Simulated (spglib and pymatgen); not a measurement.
Space group I4/mmm (No. 139); a = 3.9045 Å, b = 3.9045 Å, c = 10.3598 Å, α = 90.00°, β = 90.00°, γ = 90.00°

| atom | site | symmetry | x | y | z |
|---|---|---|---|---|---|
| La | 2a | 4/mmm | 0.0000 | 0.0000 | 0.0000 |
| B | 4e | 4mm | 0.0000 | 0.0000 | 0.3550 |
| Rh | 4d | -4m2 | 0.0000 | 0.5000 | 0.2500 |
| C | 2b | 4/mmm | 0.0000 | 0.0000 | 0.5000 |

Compute the powder pattern for Cu Kα radiation (λ = 1.54184 Å).

Simulated powder pattern, Cu Kα, λ = 1.54184 Å (kinematic, ideal powder, no thermal factors, no anomalous dispersion; the 30 strongest lines at most, above 1 %, up to 2θ = 90°):

| 2θ (°) | d (Å) | I/Imax (%) | hkl |
|---|---|---|---|
| 17.12 | 5.180 | 7.4 | (002) |
| 24.36 | 3.654 | 29 | (101) |
| 32.43 | 2.761 | 1.6 | (110) |
| 34.63 | 2.590 | 28 | (004) |
| 34.68 | 2.587 | 18 | (103) |
| 36.89 | 2.436 | 100 | (112) |
| 46.52 | 1.952 | 28 | (200) |
| 48.17 | 1.889 | 2.4 | (114) |
| 49.82 | 1.830 | 5.4 | (105) |
| 49.92 | 1.827 | 1.7 | (202) |
| 53.20 | 1.722 | 7.5 | (211) |
| 59.27 | 1.559 | 23 | (204) |
| 59.30 | 1.558 | 7.5 | (213) |
| 63.55 | 1.464 | 21 | (116) |
| 67.71 | 1.384 | 1.7 | (107) |
| 67.90 | 1.380 | 8.6 | (220) |
| 70.53 | 1.335 | 3.9 | (215) |
| 73.07 | 1.295 | 3.4 | (008) |
| 73.31 | 1.291 | 1.5 | (301) |
| 78.52 | 1.218 | 10.0 | (224) |
| 78.54 | 1.218 | 1.7 | (303) |
| 79.86 | 1.201 | 20 | (312) |
| 86.13 | 1.129 | 1.9 | (217) |
| 88.57 | 1.104 | 1.2 | (109) |
| 88.77 | 1.102 | 1.1 | (305) |

Coordinates from mp-6794 of the Materials Project (computed, not measured). Worked out with spglib and pymatgen to 0.01 Å.
